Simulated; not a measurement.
# One base run on GeO2 (P4_2/mnm, 6 atoms in the cell) and variants with one or two settings moved

```
CELL_PARAMETERS angstrom
      4.49846     0.00000     0.00000
      0.00000     4.49846     0.00000
      0.00000     0.00000     2.93260
ATOMIC_POSITIONS crystal
  Ge 0.50000 0.50000 0.50000
  Ge 0.00000 0.00000 0.00000
  O  0.69423 0.69423 0.00000
  O  0.30577 0.30577 0.00000
  O  0.80577 0.19423 0.50000
  O  0.19423 0.80577 0.50000
```

Base run A: HSE06, default PAW files made with PBE, self-consistent single point.

Its settings: basis.ecutwfc = 30.9 Ry; kpoints.mp_grid.grid = 4 4 6; hamiltonian.xc = hse06; hamiltonian.pseudopotentials = {kind: paw} (the program's default PAW files); scf.occupations.method = fermi_dirac; scf.occupations.width = 0.0037 Ry.

The starting cell comes from a database of computed structures (which also holds hypothetical and non-ambient phases and stackings), without a prior relaxation at this level. Its lattice was rescaled by a random factor within 2.5 % of one. In the base run, with a pressure of about -16 GPa the cell is away from its equilibrium volume at this level. The program's pressure includes its estimate of the finite-basis (Pulay) stress.

ΔF is the free energy per atom less that of run A. A dash stands where there is no value to compare (another energy zero or no entropy term, no result, no spin, no clean gap, or a mesh too coarse for one). Absolute energies have different zeros for different potentials, functionals, Hubbard and dispersion terms and are not compared across them.

```csv
run,change,ΔF (meV/atom),pressure (GPa),largest force (eV/Å),gap on the mesh (eV)
A,base,0.00,-15.87,0.416,2.793
B,hamiltonian.xc: hse06 → pbe [PBE],–,-3.93,0.252,0.950
C,hamiltonian.xc: hse06 → pbe0 [PBE0],–,-15.99,0.417,3.509
D,scf.convergence.dr2_threshold: default (1e-07 eV) → 0.001 eV,0.00,-15.87,0.416,2.793
E,scf.mixing.algorithm: default (the program chose MSR1) → anderson; scf.mixing.beta: default → 0.9,0.00,-15.87,0.416,2.793
F,scf.exx.singularity: default → none,–,-15.87,0.416,2.793
```

Run B against A: The pressure goes from -15.87 to -3.93 GPa, the largest force goes from 0.416 to 0.252 eV/Å and the gap on the mesh goes from 2.793 to 0.950 eV.

Run C against A: The pressure goes from -15.87 to -15.99 GPa, the largest force moves little (0.416 to 0.417 eV/Å) and the gap on the mesh goes from 2.793 to 3.509 eV.

Keys are those of the program.
